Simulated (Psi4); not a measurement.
## MP2, SCS-MP2 and SOS-MP2 from spin components

System: HBN, charge +1, singlet, at a GFN2-xTB geometry (a state made from the parent by changing its charge). Level: MP2/6-31G** (Psi4). Sums are taken with unrounded values, so a last digit can differ.

Here is a job for Psi4.
```
memory 2 GB

molecule {
1 1
  B    -0.00000000   -0.00000000   -0.83000419
  N     0.00000000    0.00000000    0.39090477
  H     0.00000000    0.00000000    1.41368758
}

set basis 6-31g**
set freeze_core true

energy('mp2')
print_variables()
```

It gave an SCF energy of -79.218103 Eh, a same-spin correlation energy of -0.058313 Eh and an opposite-spin one of -0.176020 Eh.

Work out the MP2, SCS-MP2 (6/5 and 1/3) and SOS-MP2 (1.3 and 0) correlation and total energies.

MP2: -0.176020 + (-0.058313) = -0.234332 Eh, total -79.452436 Eh, as the program printed. SCS-MP2: 1.2 × (-0.176020) + (-0.058313)/3 = -0.230661 Eh, total -79.448764 Eh. SOS-MP2: 1.3 × (-0.176020) = -0.228826 Eh, total -79.446929 Eh. Opposite spins carry 75 % of the MP2 correlation; same-spin pairs are already kept apart by exchange.
